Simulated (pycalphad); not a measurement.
Phase fractions of Al-4.463Cr-1.643Cu (wt.%)

CALPHAD calculation (pycalphad, COST 507 light-alloy database (1999)), 1 atm. The database dates from 1999; later assessments differ in places, in temperatures and in the compounds included. The system is extrapolated from its subsystems; higher-order compounds may be missing. Phase fractions are per mole of atoms.

```tsv
T (K)	liquid	AL11CR2	AL13CR2	fcc	ALCU_THETA
1125	1.000	-	-	-	-
1075	0.927	0.073	-	-	-
1025	0.865	-	0.135	-	-
975	0.840	-	0.160	-	-
925	0.407	-	0.166	0.428	-
875	-	-	0.166	0.834	-
825	-	-	0.170	0.830	-
775	-	-	0.174	0.826	-
725	-	-	[?]	[?]	-
675	-	-	0.177	0.817	0.006
625	-	-	0.178	0.809	0.013
575	-	-	0.179	[?]	[?]
525	-	-	0.179	0.802	0.019
```

Problem. Some entries are withheld; supply them.

Solution. 
- 725, AL13CR2: 0.176
- 725, fcc: 0.824
- 575, fcc: 0.804
- 575, ALCU_THETA: 0.017

Database names, with the compositions (at.%) that they take in these runs: AL11CR2: Al 85 Cr 15; AL13CR2: Al 87 Cr 13; ALCU_THETA: Al 67 Cu 33.
